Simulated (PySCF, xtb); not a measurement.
C₂H₆O₂Si₂, SMILES C1=CO[SiH2][SiH2]O1.

GFN2-xTB (xtb) at its own geometry gives an orbital gap of 4.41 eV and a dipole moment of 0.34 D.

Geometry: B3LYP-D3(BJ)/def2-SVP. The structure was generated by enumeration, and PubChem lists no compound with its InChIKey, so it may never have been made.

### Question
What does CAM-B3LYP/def2-TZVP in PySCF give? (An estimate is asked for; the answer gives what the named calculation found.)

### Answer
gap 7.79 eV (levels -7.60 and 0.18 eV), dipole 0.76 D.
